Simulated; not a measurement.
# Step by step: formation energy of GaP (wurtzite, P6₃mc) from the elements

This concerns the formation energy of GaP (wurtzite, P6₃mc) from the elements. Reaction: P (black phosphorus) + Ga (Cmce) → GaP (wurtzite). The sign is products less reactants. The value is per atom of the solid.

GaP (wurtzite, P6₃mc), 4 atoms in the cell, strained: lattice held at the given values; this is a cell whose start was taken from, or built on, an entry of a structure database, and that this text hasn't matched to a measured one. Conventional cell: a = 3.842 Å, b = 3.842 Å, c = 6.333 Å, α = 90.00°, β = 90.00°, γ = 120.00°.

Setting: static, neutral cells (PAW) whose structures rest at the PBE+D3(BJ) level. The program runs with its default PAW set. Other levels take these structures. The lattices are those relaxed with PBE+D3(BJ) or held as stated, so at other levels the solids can be strained, which adds to the spread. The PAW files were made for PBE and serve at the other functionals too. Space groups of crystals are read within 0.01 Å.

Total energies of the cells in eV, at zero smearing width. They compare only within one column; the weights balance every element.

| cell | atoms | weight | r2SCAN+D4 | LDA |
|---|---|---|---|---|
| GaP (wurtzite) | 4 | +2 | -9101.51226 | -8867.47644 |
| P (black phosphorus) | 4 | −1 | -3037.10579 | -2903.83067 |
| Ga (Cmce) | 4 | −1 | -15161.69012 | -14827.88016 |

r2SCAN+D4: 2 × (-9101.51226) − (-3037.10579) − (-15161.69012) = -4.229 eV; dividing by 8 atoms gives -0.53 eV/atom.

LDA: 2 × (-8867.47644) − (-2903.83067) − (-14827.88016) = -3.242 eV; dividing by 8 atoms gives -0.41 eV/atom.

What follows from the r2SCAN+D4 value: A formula unit of GaP has 2 atoms, so it forms with -0.5286 × 2 = -1.057 eV, or -102.0 kJ/mol at 96.485 kJ/mol per eV.
